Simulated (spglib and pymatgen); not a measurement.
## Ti$_{4}$Cr$_{3}$(PO$_{4}$)$_{6}$: a form to analyse

The cell below is in an arbitrary setting: basis, origin, orientation and order of atoms are not standard.

```
Ti4Cr3(PO4)6
1.0
   11.90117    -0.81393    -7.66011
   -2.14730     5.46362    11.49051
    8.03421    -0.92918     1.07270
Cr O P Ti
3 24 6 4
Direct
  0.71816   0.77454   0.20553
  0.81796   0.31674   0.49833
  0.26806   0.04564   0.85193
  0.70926   0.74514   0.45673
  0.41556   0.26094   0.51203
  0.13826   0.22984   0.03643
  0.31336   0.17054   0.00983
  0.95486   0.06714   0.96813
  0.98256   0.91984   0.66113
  0.04666   0.59424   0.33473
  0.22276   0.92074   0.69403
  0.55836   0.60424   0.92023
  0.55356   0.17144   0.04273
  0.82686   0.34614   0.24713
  0.39786   0.86144   0.66743
  0.52906   0.97024   0.14563
  0.12056   0.83034   0.19183
  0.40686   0.69324   0.44103
  0.58126   0.02414   0.73573
  0.99116   0.30594   0.83043
  0.54496   0.78534   0.87343
  0.05216   0.74814   0.61363
  0.12926   0.39804   0.26283
  0.00706   0.12104   0.55823
  0.97776   0.48704   0.78363
  0.48396   0.34314   0.09023
  0.48946   0.49704   0.36913
  0.24636   0.26274   0.73063
  0.33786   0.95374   0.38413
  0.48526   0.63294   0.87843
  0.28976   0.82854   0.97323
  0.05086   0.45834   0.82543
  0.19826   0.13754   0.31973
  0.77026   0.65184   0.80693
  0.81666   0.07624   0.60373
  0.76586   0.43944   0.89693
  0.71946   0.01504   0.10013
```

**Question.** Reduce this cell to its standard setting and name the space group.

**Answer.** Triclinic, point group -1, Pearson symbol aP37; the primitive cell holds 37 atoms. Sites, in one of the equivalent choices of origin:

Space group P-1 (No. 2); a = 6.456 Å, b = 8.159 Å, c = 9.551 Å, α = 106.09°, β = 105.80°, γ = 102.71°

```
atom  site  symmetry       x       y       z
----  ----  --------  ------  ------  ------
Ti      2i         1  0.0306  0.1996  0.0180
Ti      2i         1  0.6062  0.0428  0.3960
Cr      2i         1  0.2711  0.3037  0.7788
Cr      1g        -1  0.0000  0.5000  0.5000
P       2i         1  0.5873  0.2563  0.1299
P       2i         1  0.2171  0.6430  0.2612
P       2i         1  0.0919  0.1020  0.3383
O       2i         1  0.6995  0.4540  0.2417
O       2i         1  0.7397  0.2016  0.0372
O       2i         1  0.1842  0.4453  0.1860
O       2i         1  0.1249  0.2968  0.4204
O       2i         1  0.3524  0.2279  0.0088
O       2i         1  0.0754  0.0547  0.1636
O       2i         1  0.0215  0.6970  0.1653
O       2i         1  0.2975  0.0458  0.4184
O       2i         1  0.2153  0.6924  0.4322
O       2i         1  0.5586  0.1414  0.2317
O       2i         1  0.1258  0.0237  0.6597
O       2i         1  0.4514  0.7614  0.2700
```

Structure: Materials Project mp-555289, relaxed with DFT. By spglib and pymatgen, symprec 0.01 Å.
